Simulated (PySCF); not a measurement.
Gas-phase reaction: CuCl + HCl = CuH + Cl₂

Energies from PySCF, thermal terms from the rigid-rotor harmonic-oscillator model, ideal gas at 1 bar. † marks an energy on the PBE0/def2-TZVP geometry and frequencies. CCSD(T) freezes the core. All species are closed-shell singlets. Cu: all electrons, no relativistic terms. CCSD(T) isn't extrapolated to the basis-set limit. Warning, large T1 diagnostic: CuCl, CuH (CCSD(T)/def2-TZVPP†).

CCSD(T)/def2-TZVPP† gives ΔH°(298 K) = 299 kJ.

### Question
What do BLYP/def2-TZVP†, ωB97X-V/def2-TZVP†, LDA/def2-TZVP† give?

### Answer
BLYP/def2-TZVP†: 248 kJ; ωB97X-V/def2-TZVP†: 295 kJ; LDA/def2-TZVP†: 252 kJ. For scale, ΔH°(298 K) is 299 kJ at this level, 286 kJ at ωB97M-V/def2-TZVP†, and runs from 51 to 391 kJ over the 20 levels computed.
